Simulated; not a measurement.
Members of the series Al-XY, Y = fluoro; each row names its spin state. Gas-phase values, no solvent. One relaxed conformer stands for each flexible species; it need not be the lowest. Strings in code marks are SMILES.

Quantity: adiabatic spin-state energy, in eV. The DFT solution of `[F][Al-][AlH2]` is unstable or spin-contaminated; the geometry comes from it. HF references are unrestricted for open shells and restricted for singlets. The restricted reference of `[F][Al-][AlH2]` is unstable towards unrestricted orbitals.

Case: `[F][Al-][AlH2]`: multiplicity 3 minus multiplicity 1. The other species in the difference include `[F][Al-][AlH2]` (charge -1, multiplicity 1). Geometry of `[F][Al-][AlH2]` (charge -1, multiplicity 3, Å):

```xyz
5

F      2.8209     0.5151    -0.0242
Al     1.5722    -0.6356     0.1299
Al    -0.8812    -0.0487    -0.0097
H     -1.5491     1.4124    -0.2470
H     -1.9628    -1.2432     0.1510
```

Q: Estimate the adiabatic spin-state energy that frozen-core CCSD(T)/aug-cc-pVDZ // PBE0-D3(BJ)/def2-TZVPD returns for this input.

A: 0.233 eV.
